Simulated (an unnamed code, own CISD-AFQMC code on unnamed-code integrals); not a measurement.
AlClF, SMILES `[F][Al-][Cl]` (excited triplet) (charge -1, multiplicity 3). This triplet is an excited state, 1.95 eV above the relaxed singlet at the level composite: frozen-core CCSD(T) with HF/aug-cc-pVQZ and the correlation energy extrapolated as X^-3 from aug-cc-pVTZ and aug-cc-pVQZ, plus CCSDT(Q) minus CCSD(T) in aug-cc-pVDZ // PBE0-D3(BJ)/def2-TZVPD (unnamed code).

Cartesian coordinates (Å):
SMILES: [Al-]([F])[Cl]
```xyz
3

F     -1.5129    -0.4065     0.0000
Al    -0.2261     0.7091     0.0000
Cl     1.7390    -0.3026     0.0000
```
Charge -1, spin multiplicity 3.

Frozen-core energies in aug-cc-pVDZ from the unnamed code at a geometry from PBE0-D3(BJ)/def2-TZVPD; the HF reference has <S^2> = 2.00 and the T1 diagnostic is 0.017.

```json
[
 {"level": "HF", "energy (Ha)": "-801.00154"},
 {"level": "MP2", "energy (Ha)": "-801.40163"},
 {"level": "CCSD", "energy (Ha)": "-801.41756"}
]
```

Estimate the energies of CCSD(T), CCSDT, phaseless AFQMC, CISD trial (own CISD-AFQMC code on the unnamed code integrals; ±0.38 mHa) and CCSDT(Q), and give each level's difference from CCSDT(Q).


```tsv
level	energy (Ha)	difference from CCSDT(Q) (mHa)
MP2	-801.40163	28.24
CCSD	-801.41756	12.30
CCSD(T)	-801.42826	1.61
CCSDT	-801.42907	0.80
phaseless AFQMC, CISD trial (own CISD-AFQMC code on the unnamed code integrals; ±0.38 mHa)	-801.43004	-0.17
CCSDT(Q)	-801.42987	0.00
```
